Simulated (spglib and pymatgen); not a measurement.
Pb$_{2}$SO$_{5}$: a form to analyse

```cif
data_O20Pb8S4
_chemical_formula_sum 'Pb8 S4 O20'
_space_group_name_H-M_alt 'C2/m'
_space_group_IT_number 12
_space_group_name_Hall '-C 2y'
_cell_length_a 13.77446
_cell_length_b 5.69523
_cell_length_c 7.06996
_cell_angle_alpha 90.000
_cell_angle_beta 115.343
_cell_angle_gamma 90.000
loop_
_atom_site_label
_atom_site_type_symbol
_atom_site_symmetry_multiplicity
_atom_site_Wyckoff_symbol
_atom_site_fract_x
_atom_site_fract_y
_atom_site_fract_z
_atom_site_occupancy
Pb1 Pb 4 i 0.02608 0.50000 0.27325 1
Pb2 Pb 4 i 0.14642 0.00000 0.10373 1
S1 S 4 i 0.16857 0.00000 0.65490 1
O1 O 4 g 0.00000 0.25304 0.00000 1
O2 O 4 i 0.28508 0.00000 0.70765 1
O3 O 8 j 0.35677 0.28826 0.25304 1
O4 O 4 i 0.10513 0.00000 0.42518 1
```

Q: Compute the powder pattern for Cu Kα radiation (λ = 1.54184 Å).

A: Simulated powder pattern, Cu Kα, λ = 1.54184 Å (kinematic, ideal powder, no thermal factors, no anomalous dispersion; the 30 strongest lines at most, above 1 %, up to 2θ = 90°):

| 2θ (°) | d (Å) | I/Imax (%) | hkl |
|---|---|---|---|
| 13.86 | 6.390 | 15 | (001) |
| 14.23 | 6.224 | 17 | (200) |
| 15.03 | 5.895 | 10 | (-2 0 1) |
| 20.06 | 4.427 | 18 | (-1 1 1) |
| 23.85 | 3.731 | 13 | (201) |
| 25.37 | 3.511 | 12 | (-3 1 1) |
| 26.58 | 3.354 | 100 | (310) |
| 27.93 | 3.195 | 8.3 | (002) |
| 30.14 | 2.965 | 77 | (-1 1 2) |
| 30.33 | 2.947 | 24 | (-4 0 2) |
| 31.28 | 2.859 | 17 | (-3 1 2) |
| 31.41 | 2.848 | 36 | (020) |
| 36.25 | 2.478 | 16 | (-5 1 1) |
| 36.71 | 2.448 | 15 | (202) |
| 38.37 | 2.346 | 7.3 | (-2 0 3) |
| 39.50 | 2.281 | 6.7 | (510) |
| 39.82 | 2.264 | 17 | (221) |
| 40.45 | 2.230 | 7.4 | (-6 0 2) |
| 43.62 | 2.075 | 8.0 | (600) |
| 44.23 | 2.048 | 27 | (-4 2 2) |
| 47.27 | 1.923 | 8.8 | (511) |
| 49.06 | 1.857 | 12 | (113) |
| 49.07 | 1.856 | 17 | (222) |
| 52.10 | 1.756 | 6.8 | (-6 2 2) |
| 53.05 | 1.726 | 14 | (330) |
| 55.14 | 1.666 | 16 | (-1 3 2) |
| 55.83 | 1.647 | 6.5 | (-5 1 4) |
| 61.32 | 1.512 | 6.8 | (-7 1 4) |
| 62.04 | 1.496 | 7.5 | (711) |
| 64.17 | 1.451 | 6.5 | (-8 2 1) |

The structure is the DFT-relaxed one (GGA, GGA+U or r2SCAN) of Materials Project entry mp-21497. By spglib and pymatgen, symprec 0.01 Å.
